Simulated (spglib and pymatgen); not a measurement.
## BiSCl: one structure

```
CELL_PARAMETERS angstrom
      7.82799     0.00000     0.00000
      0.00000     3.99550     0.00000
      0.00000     0.00000    10.39471
ATOMIC_POSITIONS crystal
  Bi 0.12935 0.25000 0.13233
  Bi 0.87065 0.75000 0.86767
  Bi 0.37065 0.75000 0.63233
  Bi 0.62935 0.25000 0.36767
  S  0.18155 0.75000 0.95875
  S  0.81845 0.25000 0.04125
  S  0.31845 0.25000 0.45875
  S  0.68155 0.75000 0.54125
  Cl 0.02808 0.25000 0.70365
  Cl 0.97192 0.75000 0.29635
  Cl 0.47192 0.75000 0.20365
  Cl 0.52808 0.25000 0.79635
```

Question: Compute the reciprocal basis b1, b2, b3 (a_i·b_j = 2π δ_ij).

Answer: rows in 1/Å:
```
0.8027  0.0000  0.0000
0.0000  1.5726  0.0000
0.0000  0.0000  0.6045
```

Zone volume 0.7630 Å⁻³.

Question: How many irreducible k-points remain of a Γ-centred 6×12×6 mesh, with time reversal?

Answer: 112 of 432.

Structure: Materials Project mp-23318, relaxed with DFT. Analysis: spglib and pymatgen, 0.01 Å.
